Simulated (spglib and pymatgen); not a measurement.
Film: Ba3LiN, P6₃/mmc (No. 194), a = b = 8.2891 Å, c = 6.9422 Å, α = β = 90.00°, γ = 120.00°.

Substrate: GaAs, F-43m (No. 216), a = b = c = 5.7502 Å, α = β = γ = 90.00°; face (111).

Find a small coincidence cell for low-index faces of Ba3LiN on GaAs (111), and its misfit.

This is not unique; one that fits is lattice matching after Zur and McGill, cells up to 250 Å², about 3 % in length and 1 % in angle, strain as put on the film; geometry alone, chemistry at the interface ignored.

| film face | film meshes | substrate meshes | area (Å²) | side 1 (Å) | side 2 (Å) | angle (°) | strain 1 (%) | strain 2 (%) |
|---|---|---|---|---|---|---|---|---|
| (001) | 1 | 4 | 57.3 | 8.13 | 8.13 | 60.0 | -1.9 | -1.9 |
| (100) | 1 | 4 | 57.3 | 7.04 | 8.13 | 90.0 | +1.4 | -1.9 |
| (110) | 2 | 14 | 200.4 | 7.04 | 28.46 | 90.0 | +1.4 | -0.9 |
| (101) | none | – | – | – | – | – | – | – |

GaAs: The structure is the DFT-relaxed one (GGA, GGA+U or r2SCAN) of Materials Project entry mp-2534.

The structure is the DFT-relaxed one (GGA, GGA+U or r2SCAN) of Materials Project entry mp-13288. Worked out with spglib and pymatgen to 0.01 Å.
